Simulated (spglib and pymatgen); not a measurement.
Hf3Ni7: one structure

The cell below is in an arbitrary setting: basis, origin, orientation and order of atoms are not standard.

```
Hf3Ni7
1.0
   -0.79740    -5.73674     2.95875
    3.78147    -0.42357    -5.35908
    8.89687     9.35795    -3.52473
Hf Ni
6 14
Direct
  0.56248   0.80181   0.60120
  0.66028   0.29291   0.35710
  0.49648   0.50101   0.85060
  0.35048   0.38481   0.44780
  0.70848   0.91801   0.00400
  0.39868   0.00991   0.09470
  0.11628   0.60481   0.13190
  0.36368   0.32721   0.66650
  0.02948   0.15141   0.22590
  0.10368   0.87071   0.68260
  0.64368   0.43181   0.11840
  0.41528   0.87101   0.33340
  0.84938   0.58611   0.49110
  0.94268   0.69801   0.31990
  0.02948   0.15141   0.72590
  0.95528   0.43211   0.76920
  0.01578   0.99961   0.44100
  0.20958   0.71671   0.96070
  0.69528   0.97561   0.78530
  0.04318   0.30321   0.01080
```

Reduce this cell to its standard setting and name the space group.

Triclinic, point group -1, Pearson symbol aP20; the primitive cell holds 20 atoms. Sites, in one of the equivalent choices of origin:

Space group P-1 (No. 2); a = 6.5039 Å, b = 6.5726 Å, c = 7.6144 Å, α = 102.78°, β = 104.58°, γ = 112.62°

```tsv
atom	site	symmetry	x	y	z
Hf	2i	1	0.4996	0.2727	0.1312
Hf	2i	1	0.0991	0.4553	0.2219
Hf	2i	1	0.1577	0.0257	0.3753
Ni	1h	-1	0.5000	0.5000	0.5000
Ni	1a	-1	0.0000	0.0000	0.0000
Ni	2i	1	0.7712	0.0633	0.2151
Ni	2i	1	0.6175	0.1760	0.4567
Ni	2i	1	0.4453	0.3001	0.7348
Ni	2i	1	0.1808	0.3594	0.9060
Ni	2i	1	0.1064	0.3836	0.5594
Ni	2i	1	0.2783	0.8271	0.1075
```

Coordinates from mp-27166 of the Materials Project (computed, not measured). (spglib and pymatgen; tolerance 0.01 Å.)
